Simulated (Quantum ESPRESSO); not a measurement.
Rb$_{2}$NaSbI$_{6}$, space group Fm-3m (No. 225):

```
NaRb2I6Sb
1.0
    0.00000     6.17013     6.17013
    6.17013     0.00000     6.17013
    6.17013     6.17013     0.00000
Rb Na Sb I
2 1 1 6
Direct
  0.75000   0.75000   0.75000
  0.25000   0.25000   0.25000
  0.50000   0.50000   0.50000
  0.00000   0.00000   0.00000
  0.75497   0.24503   0.24503
  0.24503   0.75497   0.75497
  0.24503   0.75497   0.24503
  0.75497   0.24503   0.75497
  0.24503   0.24503   0.75497
  0.75497   0.75497   0.24503
```
Geometry: a computed entry of the Materials Project; it was not checked against measured cells. It is Rb2NaSbI6 in Fm-3m; whether this form has been observed was not checked. Stability against distortions was not tested.

```csv
site,Wyckoff letter,site symmetry
Rb,c,-43m
Na,b,m-3m
Sb,a,m-3m
I,e,4mm
```

Cores are frozen. I had no test against all-electron runs. Spin–orbit coupling is left out, a limit on I.

Problem. Where does symmetry force the field gradient to vanish or to be axial, and what does the PAW reconstruction of the field gradient on a scalar-relativistic PBE ground state (a modified build of Quantum ESPRESSO, JTH datasets) give?

Solution. 
```tsv
site	by symmetry	Vzz (a.u.)	η_Q
Rb	vanishes (cubic site)	0	–
Na	vanishes (cubic site)	0	–
Sb	vanishes (cubic site)	0	–
I	axial, η = 0 (an axis of order 3 or more)	4.235	0.00
```
